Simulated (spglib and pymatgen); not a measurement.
Space group P6₂22 (No. 180); a = b = 4.8062 Å, c = 6.5864 Å, α = β = 90.00°, γ = 120.00°

| atom | site | symmetry | x | y | z |
|---|---|---|---|---|---|
| Nb | 3d | 222 | 0.5000 | 0.0000 | 0.5000 |
| Si | 6j | ..2 | 0.3163 | 0.1582 | 0.1667 |

Describe the stacking of atomic layers parallel to (001) and the surface mesh of an ideal cut.

Surface mesh 4.806 Å × 4.806 Å, angle 120.0°, area 20.00 Å². The stacking repeats (up to a lateral shift) every 6.586 Å. Layers (atoms within 0.1 Å grouped), per mesh:

| layer | height (Å) | atoms | gap to next (Å) |
|---|---|---|---|
| 1 | 0.00 | Si2 Nb | 2.20 |
| 2 | 2.20 | Nb Si2 | 2.20 |
| 3 | 4.39 | Nb Si2 | 2.20 |

Coordinates from mp-2478 of the Materials Project (computed, not measured). Worked out with spglib and pymatgen to 0.01 Å.
